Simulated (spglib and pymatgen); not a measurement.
**CePRu₂C in Cmcm**

Space group Cmcm (No. 63); a = 3.872 Å, b = 11.074 Å, c = 7.109 Å, α = 90.00°, β = 90.00°, γ = 90.00°

```csv
atom,site,symmetry,x,y,z
Ce,4c,m2m,0.0000,0.0475,0.7500
P,4c,m2m,0.0000,0.2287,0.2500
Ru,8f,m..,0.0000,0.6669,0.0548
C,4b,2/m..,0.0000,0.5000,0.0000
```

Q: Describe the stacking of atomic layers parallel to (010) and the surface mesh of an ideal cut.

A: Surface mesh 3.872 Å × 7.109 Å, angle 90.0°, area 27.52 Å². The stacking repeats (up to a lateral shift) every 5.537 Å. Layers (atoms within 0.1 Å grouped), per mesh:

| layer | height (Å) | atoms | gap to next (Å) |
|---|---|---|---|
| 1 | 0.00 | Ce | 0.53 |
| 2 | 0.53 | C2 | 0.53 |
| 3 | 1.05 | Ce | 1.32 |
| 4 | 2.37 | Ru2 | 0.68 |
| 5 | 3.06 | P | 0.47 |
| 6 | 3.53 | P | 0.68 |
| 7 | 4.21 | Ru2 | 1.32 |

The structure is the DFT-relaxed one (GGA, GGA+U or r2SCAN) of Materials Project entry mp-1080729. (spglib and pymatgen; tolerance 0.01 Å.)
